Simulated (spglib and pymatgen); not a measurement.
Film: Rb3ScV2O8, P-3m1 (No. 164), a = b = 5.9290 Å, c = 7.9076 Å, α = β = 90.00°, γ = 120.00°.

Substrate: CaF2, Fm-3m (No. 225), a = b = c = 5.5160 Å, α = β = γ = 90.00°; face (111).

Question: How well do low-index faces of Rb3ScV2O8 match CaF2 (111)? Give a small common cell within about 3 % in length and 1 % in angle.

Answer: One answer among several that fit: lattice matching after Zur and McGill, cells up to 250 Å², about 3 % in length and 1 % in angle, strain as put on the film; geometry alone, chemistry at the interface ignored.

```tsv
film face	film meshes	substrate meshes	area (Å²)	side 1 (Å)	side 2 (Å)	angle (°)	strain 1 (%)	strain 2 (%)
(001)	3	7	92.2	10.32	10.32	60.0	+0.5	+0.5
(100)	none	–	–	–	–	–	–	–
(110)	2	12	158.1	7.80	20.27	90.0	-1.4	-1.3
(012)	none	–	–	–	–	–	–	–
```

CaF2: Coordinates from mp-2741 of the Materials Project (computed, not measured).

The structure is the DFT-relaxed one (GGA, GGA+U or r2SCAN) of Materials Project entry mp-1209347. (spglib and pymatgen; tolerance 0.01 Å.)
